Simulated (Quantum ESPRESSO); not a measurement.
K2NaYCl6, space group Fm-3m (No. 225):

```xyz
10
Lattice="0.0000 5.3661 5.3661 5.3661 0.0000 5.3661 5.3661 5.3661 0.0000" Properties=species:S:1:pos:R:3 pbc="T T T"
K      8.0492     8.0492     8.0492
K      2.6831     2.6831     2.6831
Na     5.3661     5.3661     5.3661
Y      0.0000     0.0000     0.0000
Cl     2.6308     5.3661     5.3661
Cl     8.1015     5.3661     5.3661
Cl     5.3661     2.6308     5.3661
Cl     5.3661     8.1015     5.3661
Cl     5.3661     5.3661     2.6308
Cl     5.3661     5.3661     8.1015
```
Geometry: a computed entry of the Materials Project; it was not checked against measured cells. It is K2NaYCl6 in Fm-3m; whether this form has been observed was not checked. Stability against distortions was not tested. The run has no spin polarisation.

```
site  Wyckoff letter  site symmetry
----  --------------  -------------
K                  c           -43m
Na                 b           m-3m
Y                  a           m-3m
Cl                 e            4mm
```

Cores are frozen. Against all-electron runs on small test molecules, this scheme's |Vzz| missed by −3 to −9 % on Cl.

**Question.** Where does symmetry force the field gradient to vanish or to be axial, and what does PBE PAW (JTH datasets; density from pw.x of a modified build of Quantum ESPRESSO, gradients reconstructed from it by a script) give?

**Answer.** 
```csv
site,by symmetry,Vzz (a.u.),η_Q
K,vanishes (cubic site),0,–
Na,vanishes (cubic site),0,–
Y,vanishes (cubic site),0,–
Cl,"axial, η = 0 (an axis of order 3 or more)",0.344,0.00
```
